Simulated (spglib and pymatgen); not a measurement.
**TmFeO$_{3}$: a form to analyse**

Space group Pnma (No. 62); a = 5.6118 Å, b = 7.6727 Å, c = 5.2725 Å, α = β = γ = 90.00°

```csv
atom,site,symmetry,x,y,z
Tm,4c,.m.,0.0716,0.2500,0.9789
Fe,4b,-1,0.0000,0.0000,0.5000
O,8d,1,0.1920,0.5637,0.1889
O,4c,.m.,0.4511,0.2500,0.1251
```

### Question
Treat the ions as point charges Tm +3, Fe +3, O -2: what are the Madelung potentials and the lattice sum per formula unit?

### Answer
Ewald energy -167.78 eV per TmFeO3 (-16188 kJ/mol). Potentials: Tm (4c) -30.58 V, Fe (4b) -35.06 V, O (8d) 23.01 V, O (4c) 23.29 V (zero of potential: the cell average). This is the point-charge term alone, without repulsion, polarisation or covalency.

The structure is the DFT-relaxed one (GGA, GGA+U or r2SCAN) of Materials Project entry mp-20651. Worked out with spglib and pymatgen to 0.01 Å.
